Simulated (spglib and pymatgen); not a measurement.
Space group Im-3m (No. 229); a = b = c = 5.6862 Å, α = β = γ = 90.00°

| atom | site | symmetry | x | y | z |
|---|---|---|---|---|---|
| Fe | 6b | 4/mm.m | 0.0000 | 0.0000 | 0.5000 |
| Fe | 8c | .-3m | 0.2500 | 0.2500 | 0.2500 |
| Co | 2a | m-3m | 0.0000 | 0.0000 | 0.0000 |

In the conventional cell, repeated periodically, the Co atom at (0.0000, 0.0000, 0.0000) of the first cell is removed; no atom relaxes.

### Question
What space group results, and how do the sites split?

### Answer
Cubic, point group m-3m (order 48, from 48), Pearson symbol cP15. Geometry alone; nothing is said of energy. Sites in one of the equivalent settings:

Space group Pm-3m (No. 221); a = b = c = 5.6862 Å, α = β = γ = 90.00°

```
atom  site  symmetry       x       y       z
----  ----  --------  ------  ------  ------
Fe      3d    4/mm.m  0.0000  0.0000  0.5000
Fe      8g       .3m  0.2500  0.2500  0.2500
Fe      3c    4/mm.m  0.0000  0.5000  0.5000
Co      1b      m-3m  0.5000  0.5000  0.5000
```

The structure is the DFT-relaxed one (GGA, GGA+U or r2SCAN) of Materials Project entry mp-1080603. (spglib and pymatgen; tolerance 0.01 Å.)
